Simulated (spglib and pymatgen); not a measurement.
Space group I4/mmm (No. 139); a = b = 4.4442 Å, c = 31.1285 Å, α = β = γ = 90.00°

| atom | site | symmetry | x | y | z |
|---|---|---|---|---|---|
| K | 4e | 4mm | 0.0000 | 0.0000 | 0.4027 |
| K | 4e | 4mm | 0.0000 | 0.0000 | 0.1982 |
| Na | 2a | 4/mmm | 0.0000 | 0.0000 | 0.0000 |
| Cl | 4e | 4mm | 0.0000 | 0.0000 | 0.0937 |
| Cl | 2b | 4/mmm | 0.0000 | 0.0000 | 0.5000 |
| Cl | 4e | 4mm | 0.0000 | 0.0000 | 0.3004 |

**Question.** Decompose the zone-centre vibrations into irreducible representations and say which are IR or Raman active.

**Answer.** Point group 4/mmm, 10 atoms in the primitive cell, 30 modes. Γ = 4A1g + 4Eg + 6A2u + 6Eu. Acoustic: A2u + Eu. IR active: 5A2u + 5Eu. Raman active: 4A1g + 4Eg. Silent: none. (Labels as in phonopy's character tables, standard setting.)

**Question.** Which tensor components does the point group allow?

**Answer.** 
```
Item                                                                                   Result
------------------------  -------------------------------------------------------------------
Point group                                                                             4/mmm
Centre of inversion                                                                       yes
Chiral (Sohncke) group                                                                     no
Spontaneous polarisation                                                            forbidden
Dielectric tensor                                       2 independent; non-zero ε11, ε22, ε33
Piezoelectric tensor                                                                 all zero
Elastic tensor            6 independent; non-zero C11, C12, C13, C22, C23, C33, C44, C55, C66
```

(Cartesian frame: a along x, b in the xy plane; Voigt indices.)

The structure is the DFT-relaxed one (GGA, GGA+U or r2SCAN) of Materials Project entry mp-1223813. (spglib and pymatgen; tolerance 0.01 Å.)
